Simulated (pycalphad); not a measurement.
All values are pycalphad results on the COST 507 light-alloy database (1999) (1 atm), not direct measurements. The data set is of 1999 and partly superseded. Amounts are mole fractions of atoms.

Task: Give the equilibrium state of Al-10.42Zn-21.99Sn (wt.%) at 860 K.

Result: 
```
T = 860.00 K, P = 101325 Pa, N = 1 mol of atoms
G = -37240 J/mol, H = 22847 J/mol, S = 69.87 J/(mol K)  (SER reference)
chemical potentials (J/mol): Al -33720, Zn -60664, Sn -64702
phase             fraction      x(Al)      x(Zn)      x(Sn)
LIQUID              0.5410     0.7984     0.0826     0.1190
FCC_A1              0.4590     0.9742     0.0245     0.0013
```

Task: Give the equilibrium state of Al-10.42Zn-21.99Sn (wt.%) at 420 K.

Result: fcc, fraction 0.909, with 7.6 Zn, <0.01 Sn wt.%; bct (Sn), fraction 0.065, with 0.25 Zn, 99.68 Sn wt.%; hcp (Zn), fraction 0.026, with 99.85 Zn, 0.03 Sn wt.%.

FCC_A1 is fcc.
